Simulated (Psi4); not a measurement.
Noncovalent pair: CHN (SMILES C#N) (first 3 atoms) with AsH3 (SMILES [AsH3]); geometry from B3LYP-D3(BJ)/def2-TZVP, rigid monomers moved along the line of their centres of mass till N2···As4 is 3.91 Å.
(charge 0, multiplicity 1):
```json
[
 {"atom": "C", "x (Å)": "0.6796", "y (Å)": "0.2139", "z (Å)": "-0.3960"},
 {"atom": "N", "x (Å)": "1.2349", "y (Å)": "0.0147", "z (Å)": "0.5863"},
 {"atom": "H", "x (Å)": "0.1602", "y (Å)": "0.3996", "z (Å)": "-1.3091"},
 {"atom": "As", "x (Å)": "-0.2444", "y (Å)": "-0.1080", "z (Å)": "4.1995"},
 {"atom": "H", "x (Å)": "0.9785", "y (Å)": "0.7944", "z (Å)": "4.2876"},
 {"atom": "H", "x (Å)": "0.6112", "y (Å)": "-1.3599", "z (Å)": "4.0646"},
 {"atom": "H", "x (Å)": "-0.3240", "y (Å)": "-0.2517", "z (Å)": "5.7192"}
]
```

The numbers are results of SAPT0/aug-cc-pVDZ in Psi4, not measurements.

### Question
Give the four SAPT terms and the total, and say what mostly holds the pair together.

### Answer
electrostatics -0.63, exchange 0.39, induction -0.15, dispersion -0.78, total -1.17 kcal/mol; the largest attraction is dispersion.
